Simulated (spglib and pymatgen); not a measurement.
The cell below is in an arbitrary setting: basis, origin, orientation and order of atoms are not standard.

```
Rb3Na(WO4)2
1.0
   -6.35811     0.00000     8.02293
   -3.17906     5.50628     0.00000
   -9.53717     5.50628     0.00000
Na O Rb W
1 8 3 2
Direct
  0.61387   0.46413   0.79253
  0.41849   0.26875   0.16640
  0.80925   0.12402   0.95414
  0.80925   0.65951   0.41865
  0.11523   0.96549   0.95783
  0.80925   0.19499   0.41865
  0.41849   0.80423   0.63092
  0.41849   0.73326   0.16640
  0.11251   0.96277   0.62722
  0.44526   0.29552   0.62780
  0.11387   0.96413   0.29253
  0.78248   0.63274   0.95725
  0.33752   0.18778   0.40221
  0.89022   0.74048   0.18284
```

Problem. Determine the space group and list the independent atoms.

Solution. Trigonal, point group -3m, Pearson symbol hP14; the primitive cell holds 14 atoms. Sites, in one of the equivalent choices of origin:

Space group P-3m1 (No. 164); a = 6.358 Å, b = 6.358 Å, c = 8.023 Å, α = 90.00°, β = 90.00°, γ = 120.00°

| atom | site | symmetry | x | y | z |
|---|---|---|---|---|---|
| Rb | 1b | -3m. | 0.0000 | 0.0000 | 0.5000 |
| Rb | 2d | 3m. | 0.6667 | 0.3333 | 0.1686 |
| Na | 1a | -3m. | 0.0000 | 0.0000 | 0.0000 |
| W | 2d | 3m. | 0.3333 | 0.6667 | 0.2763 |
| O | 6i | .m. | 0.1785 | 0.3570 | 0.1954 |
| O | 2d | 3m. | 0.6667 | 0.3333 | 0.4986 |

Structure: Materials Project mp-1104817, relaxed with DFT. By spglib and pymatgen, symprec 0.01 Å.
